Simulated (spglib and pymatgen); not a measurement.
## Y$_{2}$Co$_{17}$ in R-3m

Space group R-3m, hexagonal axes (No. 166); a = b = 8.3175 Å, c = 12.1511 Å, α = β = 90.00°, γ = 120.00°

```tsv
atom	site	symmetry	x	y	z
Y	6c	3m	0.0000	0.0000	0.3442
Co	9d	.2/m	0.5000	0.5000	0.5000
Co	18f	.2	0.0000	0.2882	0.0000
Co	18h	.m	0.5015	0.0030	0.1530
Co	6c	3m	0.0000	0.0000	0.0965
```

Q: How many optical modes are there at Γ, of which symmetry, and which show in IR and Raman spectra?

A: Point group -3m, 19 atoms in the primitive cell, 57 modes. Γ = 5A1g + 3A2g + 8Eg + 3A1u + 8A2u + 11Eu. Acoustic: A2u + Eu. IR active: 7A2u + 10Eu. Raman active: 5A1g + 8Eg. Silent: 3A2g + 3A1u. (Labels as in phonopy's character tables, standard setting.)

Q: State what symmetry allows for the dielectric, piezoelectric and elastic tensors.

A: 
| Quantity | Result |
|---|---|
| Point group | -3m |
| Centre of inversion | yes |
| Chiral (Sohncke) group | no |
| Spontaneous polarisation | forbidden |
| Dielectric tensor | 2 independent; non-zero ε11, ε22, ε33 |
| Piezoelectric tensor | all zero |
| Elastic tensor | 6 independent; non-zero C11, C12, C13, C14, C22, C23, C24, C33, C44, C55, C56, C66 |

(Cartesian frame: a along x, b in the xy plane; Voigt indices.)

Coordinates from mp-1106140 of the Materials Project (computed, not measured). Worked out with spglib and pymatgen to 0.01 Å.
